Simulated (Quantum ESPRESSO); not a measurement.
Electric field gradients in KNaICl (changed cell)

```
CELL_PARAMETERS angstrom
      4.53295     0.00000     0.00000
      0.00000     4.53295     0.00000
      0.00000     0.00000     6.75087
ATOMIC_POSITIONS crystal
  K  0.50000 0.50000 0.50000
  Na 0.00000 0.00000 0.00000
  I  0.50000 0.50000 0.00000
  Cl 0.00000 0.00000 0.50000
```
The cell was made here from a computed Materials Project entry: strained by -1 % along the unique axis and by +0.5 % across it, atoms relaxed (PBE without dispersion, pw.x of a modified build of Quantum ESPRESSO, symmetry kept). The parent is KNaICl in P4/mmm; whether this form has been observed was not checked. Stability against distortions was not tested.

Principal values are ordered |Vxx| ≤ |Vyy| ≤ |Vzz|, η = (Vxx − Vyy)/Vzz, and C_Q = eQVzz/h is given by its size. Cores are frozen. Against all-electron runs on small test molecules, this scheme's |Vzz| missed by +10 % on K, −3 to −9 % on Cl. Na, I had no test against all-electron runs. Spin–orbit coupling is left out, a limit on I.

Quadrupole moments taken as inputs (sizes, barn, from the tables of PySCF and pymatgen): ³⁹K 0.0585, ²³Na 0.104, ¹²⁷I 0.696, ³⁵Cl 0.0817.

### Question
What do the calculations give at each independent site (field gradients by the PAW reconstruction of the field gradient on a scalar-relativistic PBE ground state (Quantum ESPRESSO, JTH datasets), 30 Ha, k-mesh 5×5×4 through Γ)?

### Answer
```json
[
 {"site": "K (atom 1)", "site symmetry": "4/mmm", "Vzz (10²¹ V/m²)": "0.36", "η_Q": "0.00", "∣C_Q∣ (MHz)": "0.51 (³⁹K)"},
 {"site": "Na (atom 2)", "site symmetry": "4/mmm", "Vzz (10²¹ V/m²)": "0.51", "η_Q": "0.00", "∣C_Q∣ (MHz)": "1.28 (²³Na)"},
 {"site": "I (atom 3)", "site symmetry": "4/mmm", "Vzz (10²¹ V/m²)": "-8.76", "η_Q": "0.00", "∣C_Q∣ (MHz)": "147 (¹²⁷I)"},
 {"site": "Cl (atom 4)", "site symmetry": "4/mmm", "Vzz (10²¹ V/m²)": "1.64", "η_Q": "0.00", "∣C_Q∣ (MHz)": "3.23 (³⁵Cl)"}
]
```
